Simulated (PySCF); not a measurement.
Gas-phase reaction: 3 AlH₂Cl + 5 C₃H₆ (propylene) → 3 Al(CH₃)₃ + C₄H₆ (butadiene) + CH₃CCl₃

Computed with PySCF and rigid-rotor harmonic-oscillator thermochemistry at 1 bar. † marks an energy on the PBE0/def2-TZVP geometry and frequencies; other levels use their own. MP2 and CCSD(T) freeze the core. 6-31G* has spherical d functions here. All species are closed-shell singlets. B3LYP is the form with VWN-RPA correlation. Methyl groups turn as free rotors in Al(CH₃)₃. AlH₂Cl: computed as isolated molecules; such fragments, hydroxides, amides, oligomers or adducts are transient or little studied in the gas. MP2 isn't extrapolated to the basis-set limit; its ΔH°(298 K) is 89.4 kJ in def2-SVP and 11.7 kJ in def2-TZVPP. CCSD(T) isn't extrapolated to the basis-set limit. The harmonic model lacks anharmonicity and excited electronic states, which grow with temperature; levels with a mode under 35 cm⁻¹ are left out. Internal rotation in C₃H₆ (propylene), C₄H₆ (butadiene), CH₃CCl₃ is treated as a harmonic vibration of one conformer, which makes the entropy rough.

ΔH° and ΔS° at 298 K: B3LYP/6-31G* 110 kJ, -445 J/K; B3LYP/def2-TZVP† 102 kJ, -442 J/K; BLYP/def2-TZVP† 116 kJ, -442 J/K; CCSD(T)/def2-SVP† 137 kJ, -442 J/K; MP2/def2-SVP† 89 kJ, -442 J/K; MP2/def2-TZVPP† 12 kJ, -442 J/K.

With the heat capacities included, give log10 K (1 bar) at 500, 800, 1600, 1800, 2500 K from B3LYP/6-31G*, B3LYP/def2-TZVP†, BLYP/def2-TZVP†, CCSD(T)/def2-SVP†, MP2/def2-SVP†, MP2/def2-TZVPP†.


| T (K) | B3LYP/6-31G* | B3LYP/def2-TZVP† | BLYP/def2-TZVP† | CCSD(T)/def2-SVP† | MP2/def2-SVP† | MP2/def2-TZVPP† |
|---|---|---|---|---|---|---|
| 500 | -34.5 | -33.6 | -35.0 | -37.2 | -32.2 | -24.1 |
| 800 | -29.9 | -29.2 | -30.1 | -31.5 | -28.4 | -23.3 |
| 1600 | -26.0 | -25.4 | -25.8 | -26.5 | -25.0 | -22.4 |
| 1800 | -25.5 | -24.9 | -25.3 | -25.9 | -24.6 | -22.3 |
| 2500 | -24.5 | -23.9 | -24.2 | -24.6 | -23.7 | -22.0 |
